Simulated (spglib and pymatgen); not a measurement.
**Ba(SbAu)2 structure problem**

```
Ba(SbAu)2
1.0
    5.00721     0.00000     0.00000
    0.00000     4.85123     0.00000
   -0.19928     0.00000    11.05064
Ba Sb Au
2 4 4
Direct
  0.25965   0.75000   0.75547
  0.74035   0.25000   0.24453
  0.24769   0.25000   0.50304
  0.75231   0.75000   0.49696
  0.20018   0.75000   0.12326
  0.79982   0.25000   0.87674
  0.30564   0.25000   0.00104
  0.69436   0.75000   0.99896
  0.74798   0.25000   0.63002
  0.25202   0.75000   0.36998
```

Compute the reciprocal basis b1, b2, b3 (a_i·b_j = 2π δ_ij).

rows in 1/Å:
```
1.2548  0.0000  0.0226
0.0000  1.2952  0.0000
0.0000  0.0000  0.5686
```

Zone volume 0.9241 Å⁻³.

How many irreducible k-points remain of a Γ-centred 5×5×2 mesh, with time reversal?

18 of 50.

Coordinates from mp-570298 of the Materials Project (computed, not measured). (spglib and pymatgen; tolerance 0.01 Å.)
